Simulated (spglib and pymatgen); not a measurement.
Data:

```yaml
crystal:
  lattice:
    - [4.91611, 2.83832, 3.85983]
    - [-4.91611, 2.83832, 3.85983]
    - [0.00000, -5.67663, 3.85983]
  atoms:
    - { symbol: Sr, position: [0.25000, 0.61374, 0.88627] }
    - { symbol: Sr, position: [0.75000, 0.38627, 0.11373] }
    - { symbol: Sr, position: [0.88627, 0.25000, 0.61374] }
    - { symbol: Sr, position: [0.11373, 0.75000, 0.38627] }
    - { symbol: Sr, position: [0.61374, 0.88627, 0.25000] }
    - { symbol: Sr, position: [0.38626, 0.11373, 0.75000] }
    - { symbol: Ca, position: [0.75000, 0.75000, 0.75000] }
    - { symbol: Ca, position: [0.25000, 0.25000, 0.25000] }
    - { symbol: Ir, position: [0.50000, 0.50000, 0.50000] }
    - { symbol: Ir, position: [0.00000, 0.00000, 0.00000] }
    - { symbol: O, position: [0.71426, 0.05044, 0.91854] }
    - { symbol: O, position: [0.28574, 0.94956, 0.08146] }
    - { symbol: O, position: [0.91854, 0.71426, 0.05044] }
    - { symbol: O, position: [0.08146, 0.28574, 0.94956] }
    - { symbol: O, position: [0.05044, 0.91854, 0.71426] }
    - { symbol: O, position: [0.94956, 0.08146, 0.28574] }
    - { symbol: O, position: [0.58146, 0.44956, 0.78574] }
    - { symbol: O, position: [0.41854, 0.55044, 0.21426] }
    - { symbol: O, position: [0.44956, 0.78574, 0.58146] }
    - { symbol: O, position: [0.55044, 0.21426, 0.41854] }
    - { symbol: O, position: [0.78574, 0.58146, 0.44956] }
    - { symbol: O, position: [0.21426, 0.41854, 0.55044] }
```

Question: What is the symmetry of this crystal? Give space group, standard cell and sites.

Answer: Trigonal, point group -3m, Pearson symbol hR22; the primitive cell holds 22 atoms. Sites, in one of the equivalent choices of origin:

Space group R-3c, hexagonal axes (No. 167); a = b = 9.8322 Å, c = 11.5795 Å, α = β = 90.00°, γ = 120.00°

| atom | site | symmetry | x | y | z |
|---|---|---|---|---|---|
| Sr | 18e | .2 | 0.3637 | 0.3637 | 0.7500 |
| Ca | 6a | 32 | 0.0000 | 0.0000 | 0.2500 |
| Ir | 6b | -3. | 0.0000 | 0.0000 | 0.0000 |
| O | 36f | 1 | 0.1802 | 0.0241 | 0.1056 |

Coordinates from mp-559635 of the Materials Project (computed, not measured). By spglib and pymatgen, symprec 0.01 Å.
